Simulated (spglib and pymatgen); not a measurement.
# Sm(Co₂B)₆: a form to analyse

An unreduced description of a crystal follows.

```xyz
19
Lattice="-1.4843 -2.3577 -6.8063 -4.2467 5.9977 0.2863 -0.3799 4.4305 -3.9874" Properties=species:S:1:pos:R:3 pbc="T T T"
B     -4.4717     7.4405    -4.9687
B     -2.6954     0.4661    -6.6363
B     -2.1482     4.6060    -5.5859
B     -4.6187     3.6293    -6.9671
B     -4.4055     4.8527    -3.4641
B     -4.6849     6.2171    -8.4718
Co    -1.2306    -0.3928    -5.3958
Co    -3.6131     5.4649    -6.8263
Co    -3.8925     3.6996    -5.0705
Co    -1.7508    -0.9611    -7.7516
Co    -4.7168     6.0883   -10.4996
Co    -5.1979     7.3702    -6.8654
Co    -2.5558     3.2615    -7.1437
Co    -4.1094     4.2482    -8.9113
Co    -2.2879     1.8107    -5.0784
Co    -3.0929     6.0332    -4.4706
Co    -0.7342     0.8239    -3.3109
Co    -4.7535     9.4120    -5.4237
Sm    -1.6797     3.7150    -2.7079
```

### Question
Determine the space group and list the independent atoms.

### Answer
Trigonal, point group -3m, Pearson symbol hR19; the primitive cell holds 19 atoms. Sites, in one of the equivalent choices of origin:

Space group R-3m, hexagonal axes (No. 166); a = b = 9.413 Å, c = 7.433 Å, α = β = 90.00°, γ = 120.00°

```tsv
atom	site	symmetry	x	y	z
Sm	3a	-3m	0.0000	0.0000	0.0000
Co	18g	.2	0.3673	0.3673	0.5000
Co	18h	.m	0.0904	0.1807	0.3671
B	18h	.m	0.1858	0.3716	0.0467
```

Coordinates from mp-1105798 of the Materials Project (computed, not measured). (spglib and pymatgen; tolerance 0.01 Å.)
